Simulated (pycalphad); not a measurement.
Computed with pycalphad from the COST 507 light-alloy database (1999), at 1 atm. The data set is of 1999 and partly superseded. The system is extrapolated from its subsystems; higher-order compounds may be missing. Amounts are mole fractions of atoms.

### Question
Give the equilibrium state of Al-9.557Mg-12.89Fe-0.576Cu (wt.%) at 297 °C.

### Answer
FCC_A1, fraction 0.532, with 6.8 Mg, <0.01 Fe, 0.01 Cu wt.%; AL13FE4, fraction 0.281, with no Mg, 38.9 Fe, no Cu wt.%; ALMG_BETA, fraction 0.126, with 36.4 Mg, no Fe, no Cu wt.%; TAU, fraction 0.061, with 35.2 Mg, no Fe, 9.8 Cu wt.%.

### Question
Give the equilibrium state of Al-9.557Mg-12.89Fe-0.576Cu (wt.%) at 777 °C.

### Answer
LIQUID, fraction 0.739, with 13.8 Mg, 1.1 Fe, 0.83 Cu wt.%; AL13FE4, fraction 0.261, with no Mg, 39.4 Fe, no Cu wt.%.

Database names, with the compositions (at.%) that they take in these runs: AL13FE4: Al 76 Fe 24; TAU: Al 55 Mg 40 Cu 4; ALMG_BETA: Al 61 Mg 39. FCC_A1 is fcc. An entry "none" or "no" means that the model of the phase leaves that element out.
